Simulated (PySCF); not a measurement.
Gas-phase reaction: GeI₂ + 2 GeH₄ ⇌ 2 HI + 3 GeH₂

Energies from PySCF, thermal terms from the rigid-rotor harmonic-oscillator model, ideal gas at 1 bar. † marks an energy on the PBE0/def2-TZVP geometry and frequencies; other levels use their own. MP2 and CCSD(T) freeze the core. All species are closed-shell singlets. I: scalar-relativistic def2 core potential, no spin-orbit coupling. Ge: all electrons, no relativistic terms. GeH₂: computed as isolated molecules; such fragments, hydroxides, amides, oligomers or adducts are transient or little studied in the gas. MP2 isn't extrapolated to the basis-set limit. CCSD(T) isn't extrapolated to the basis-set limit.

```
level              ΔH°(298 K), kJ
-----------------  --------------
BLYP/def2-TZVP†               537
CCSD(T)/def2-SVP†             569
MP2/def2-TZVPP†                 …
PBE/def2-TZVP†                601
PBE0/def2-TZVP                  …
```

Question: Some entries are withheld; supply them.

Answer: 
- MP2/def2-TZVPP†, ΔH°(298 K), kJ: 641
- PBE0/def2-TZVP, ΔH°(298 K), kJ: 612
